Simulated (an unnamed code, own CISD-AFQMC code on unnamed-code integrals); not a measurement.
H3NSi, SMILES `N[SiH]` (lower singlet) (charge 0, multiplicity 1). This singlet lies 1.81 eV below the relaxed triplet at the level composite: frozen-core CCSD(T) with HF/cc-pVQZ and the correlation energy extrapolated as X^-3 from cc-pVTZ and cc-pVQZ, plus CCSDT(Q) minus CCSD(T) in cc-pVDZ // PBE0-D3(BJ)/def2-TZVP (unnamed code).

Cartesian coordinates (Å):
SMILES: N[SiH]
```xyz
5

N     -0.5604    -0.0606     0.0070
Si     0.9788    -0.7676     0.2183
H     -1.4085    -0.5909     0.1332
H     -0.7470     0.8965    -0.2484
H      1.7372     0.5226    -0.1101
```
Charge 0, multiplicity 1.

Frozen-core energies in cc-pVDZ from the unnamed code at a geometry from PBE0-D3(BJ)/def2-TZVP; the HF reference has <S^2> = 0.00 and the T1 diagnostic is 0.018.

| level | energy (Ha) |
|---|---|
| HF | -345.10956 |
| MP2 | -345.37060 |
| CCSD | -345.40043 |

Question: Estimate the energies of CCSD(T), CCSDT, phaseless AFQMC, CISD trial (own CISD-AFQMC code on the unnamed code integrals; ±0.34 mHa) and CCSDT(Q), and give each level's difference from CCSDT(Q).

Answer: 
```csv
level,energy (Ha),difference from CCSDT(Q) (mHa)
MP2,-345.37060,39.43
CCSD,-345.40043,9.60
CCSD(T),-345.40854,1.49
CCSDT,-345.40929,0.74
"phaseless AFQMC, CISD trial (own CISD-AFQMC code on the unnamed code integrals; ±0.34 mHa)",-345.41002,0.01
CCSDT(Q),-345.41003,0.00
```
